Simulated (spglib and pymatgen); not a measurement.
EuAgBi: a form to analyse

This cell was written in a non-standard basis with a shifted origin.

```yaml
crystal:
  lattice:
    - [4.89481, 0.00000, 0.00000]
    - [7.34222, -4.23903, 0.00000]
    - [4.89481, 0.00000, -8.32510]
  atoms:
    - { symbol: Ag, position: [0.83164, 0.83538, 0.07298] }
    - { symbol: Ag, position: [0.33164, 0.50205, 0.57298] }
    - { symbol: Bi, position: [0.33164, 0.83538, 0.57298] }
    - { symbol: Bi, position: [0.83164, 0.50205, 0.07298] }
    - { symbol: Eu, position: [0.58164, 0.16872, 0.32298] }
    - { symbol: Eu, position: [0.08164, 0.16872, 0.82298] }
```

Problem. What is the symmetry of this crystal? Give space group, standard cell and sites.

Solution. Hexagonal, point group 6/mmm, Pearson symbol hP6; the primitive cell holds 6 atoms. Sites, in one of the equivalent choices of origin:

Space group P6₃/mmc (No. 194); a = 4.895 Å, b = 4.895 Å, c = 8.325 Å, α = 90.00°, β = 90.00°, γ = 120.00°

```tsv
atom	site	symmetry	x	y	z
Eu	2a	-3m.	0.0000	0.0000	0.0000
Ag	2d	-6m2	0.6667	0.3333	0.2500
Bi	2c	-6m2	0.3333	0.6667	0.2500
```

Structure: Materials Project mp-23378, relaxed with DFT. (spglib and pymatgen; tolerance 0.01 Å.)
